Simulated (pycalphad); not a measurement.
CALPHAD calculation (pycalphad, COST 507 light-alloy database (1999)), 1 atm. The data set is of 1999 and partly superseded. Amounts are mole fractions of atoms.

Question: Give the equilibrium state of Al-0.9095Zn-25.37Sn (wt.%) at 427 °C.

Answer: 
```
T = 700.00 K, P = 101325 Pa, N = 1 mol of atoms
G = -26485 J/mol, H = 11766 J/mol, S = 54.64 J/(mol K)  (SER reference)
chemical potentials (J/mol): Al -24899, Zn -54473, Sn -44942
phase             fraction      x(Al)      x(Zn)      x(Sn)
FCC_A1              0.9149     0.9953     0.0040   0.000676
LIQUID              0.0851     0.1467     0.0124     0.8408
```

Question: Give the equilibrium state of Al-0.9095Zn-25.37Sn (wt.%) at 147 °C.

Answer: fcc, fraction 0.928, with 1.2 Zn, <0.01 Sn wt.%; bct (Sn), fraction 0.072, with 0.04 Zn, 99.88 Sn wt.%.

FCC_A1 is fcc.
